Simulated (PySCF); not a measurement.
Gas-phase reaction: 2 GeH2 + Cl2 + H2 ⇌ 2 GeH3Cl

Energies from PySCF, thermal terms from the rigid-rotor harmonic-oscillator model, ideal gas at 1 bar. † marks an energy on the PBE0/def2-TZVP geometry and frequencies; other levels use their own. CCSD(T) freezes the core. 6-31G* has spherical d functions here. All species are closed-shell singlets. B3LYP is the form with VWN-RPA correlation. Ge: all electrons, no relativistic terms. GeH2: computed as isolated molecules; such fragments, hydroxides, amides, oligomers or adducts are transient or little studied in the gas. CCSD(T) isn't extrapolated to the basis-set limit; its ΔH°(298 K) is -649.4 kJ in def2-SVP and -655.1 kJ in def2-TZVPP. The harmonic model lacks anharmonicity and excited electronic states, which grow with temperature; levels with a mode under 35 cm⁻¹ are left out.

```tsv
level	ΔE electronic, kJ	ΔH°(298 K), kJ	ΔS°(298 K), J/K	ΔG°(1000 K), kJ
B3LYP/6-31G*	-624	-597	-266	-328
B3LYP/def2-TZVP†	-621	-593	-266	-324
BLYP/def2-TZVP†	-578	-550	-266	-280
CCSD(T)/def2-SVP†	-677	-649	-266	-380
CCSD(T)/def2-TZVPP†	-683	-655	-266	-385
HF/6-31G*	-684	-655	-267	-382
PBE/def2-TZVP†	-637	-610	-266	-340
PBE0/def2-TZVP	-676	-649	-266	-379
r2SCAN/def2-TZVP†	-696	-668	-266	-399
LDA/def2-TZVP†	-715	-687	-266	-418
ωB97X-V/def2-TZVP†	-687	-660	-266	-390
```
ΔH° is lowest at LDA/def2-TZVP† and highest at BLYP/def2-TZVP†. No reference value is set beside these.
